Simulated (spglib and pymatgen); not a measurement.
Space group P-62m (No. 189); a = b = 6.8471 Å, c = 3.8955 Å, α = β = 90.00°, γ = 120.00°

| atom | site | symmetry | x | y | z |
|---|---|---|---|---|---|
| Sc | 3g | m2m | 0.4092 | 0.4092 | 0.5000 |
| Mn | 3f | m2m | 0.0000 | 0.2501 | 0.0000 |
| Ge | 2c | -6.. | 0.3333 | 0.6667 | 0.0000 |
| Ge | 1b | -62m | 0.0000 | 0.0000 | 0.5000 |

Question: List the strongest reflections for Mo Kα radiation (λ = 0.71073 Å).

Answer: Simulated powder pattern, Mo Kα, λ = 0.71073 Å (kinematic, ideal powder, no thermal factors, no anomalous dispersion; the 30 strongest lines at most, above 1 %, up to 2θ = 45°):

```tsv
2θ (°)	d (Å)	I/Imax (%)	hkl
6.87	5.930	3.7	(1 0 -1 0)
10.47	3.895	8.5	(0001)
11.92	3.424	20	(1 1 -2 0)
12.53	3.256	11	(1 0 -1 1)
15.89	2.572	70	(1 1 -2 1)
17.33	2.359	100	(2 0 -2 1)
18.25	2.241	36	(2 1 -3 0)
20.71	1.977	42	(3 0 -3 0)
21.02	1.948	32	(0002)
21.08	1.943	56	(2 1 -3 1)
23.96	1.712	8.4	(2 2 -4 0)
24.23	1.693	6.9	(1 1 -2 2)
24.96	1.645	4.1	(3 1 -4 0)
27.13	1.515	7.3	(3 1 -4 1)
27.98	1.470	19	(2 1 -3 2)
29.68	1.387	28	(3 0 -3 2)
31.88	1.294	13	(4 1 -5 0)
32.09	1.286	6.9	(2 2 -4 2)
32.13	1.284	32	(3 2 -5 1)
33.64	1.228	7.5	(4 1 -5 1)
34.04	1.214	6.3	(1 1 -2 3)
34.77	1.189	11	(2 0 -2 3)
36.51	1.135	6.0	(5 0 -5 1)
36.88	1.124	9.3	(2 1 -3 3)
38.50	1.078	14	(4 1 -5 2)
38.53	1.077	6.1	(4 2 -6 1)
40.48	1.027	7.5	(5 1 -6 1)
42.31	0.985	3.7	(3 3 -6 2)
43.96	0.950	4.8	(5 2 -7 0)
44.46	0.939	9.8	(3 2 -5 3)
```

Structure: Materials Project mp-1079729, relaxed with DFT. Analysis: spglib and pymatgen, 0.01 Å.
